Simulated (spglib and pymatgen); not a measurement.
SrCu2O3: a form to analyse

```yaml
crystal:
  lattice:
    - [4.07131, 0.00000, 0.00000]
    - [0.00000, 10.91203, 0.00000]
    - [0.00000, 0.00000, 3.72766]
  atoms:
    - { symbol: Sr, position: [0.00000, 0.00000, 0.36659] }
    - { symbol: Sr, position: [0.50000, 0.50000, 0.63341] }
    - { symbol: Cu, position: [0.50000, 0.16500, 0.89518] }
    - { symbol: Cu, position: [0.50000, 0.83500, 0.89518] }
    - { symbol: Cu, position: [0.00000, 0.33500, 0.10482] }
    - { symbol: Cu, position: [0.00000, 0.66500, 0.10482] }
    - { symbol: O, position: [0.00000, 0.17345, 0.91511] }
    - { symbol: O, position: [0.00000, 0.82655, 0.91511] }
    - { symbol: O, position: [0.50000, 0.32655, 0.08489] }
    - { symbol: O, position: [0.50000, 0.67345, 0.08489] }
    - { symbol: O, position: [0.50000, 0.00000, 0.72960] }
    - { symbol: O, position: [0.00000, 0.50000, 0.27040] }
```

Question: Give the reciprocal lattice vectors (with 2π) and the volume of the Brillouin zone.

Answer: rows in 1/Å:
```
1.5433  0.0000  0.0000
0.0000  0.5758  0.0000
0.0000  0.0000  1.6856
```

Zone volume 1.498 Å⁻³.

Question: Reduce the Γ-centred 6×2×6 Monkhorst–Pack mesh by symmetry and time reversal: how many points are left?

Answer: 32 of 72.

Coordinates from mp-753181 of the Materials Project (computed, not measured). (spglib and pymatgen; tolerance 0.01 Å.)
